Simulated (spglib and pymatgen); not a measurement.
Nd$_{2}$ScSi$_{2}$ in P4/mbm

Space group P4/mbm (No. 127); a = b = 7.391 Å, c = 4.432 Å, α = β = γ = 90.00°

```tsv
atom	site	symmetry	x	y	z
Nd	4h	m.2m	0.3227	0.1773	0.5000
Sc	2a	4/m..	0.0000	0.0000	0.0000
Si	4g	m.2m	0.1176	0.3824	0.0000
```

**Question.** What layers does a cut along (100) meet, and what is the surface unit cell?

**Answer.** Surface mesh 4.432 Å × 7.391 Å, angle 90.0°, area 32.76 Å². The stacking repeats (up to a lateral shift) every 7.391 Å. Layers (atoms within 0.1 Å grouped), per mesh:

| layer | height (Å) | atoms | gap to next (Å) |
|---|---|---|---|
| 1 | 0.00 | Nd | 0.44 |
| 2 | 0.44 | Si | 0.87 |
| 3 | 1.31 | Sc | 0.87 |
| 4 | 2.18 | Si | 0.44 |
| 5 | 2.62 | Nd | 1.08 |
| 6 | 3.70 | Nd | 0.44 |
| 7 | 4.14 | Si | 0.87 |
| 8 | 5.01 | Sc | 0.87 |
| 9 | 5.87 | Si | 0.44 |
| 10 | 6.32 | Nd | 1.08 |

Structure: Materials Project mp-20647, relaxed with DFT. Analysis: spglib and pymatgen, 0.01 Å.
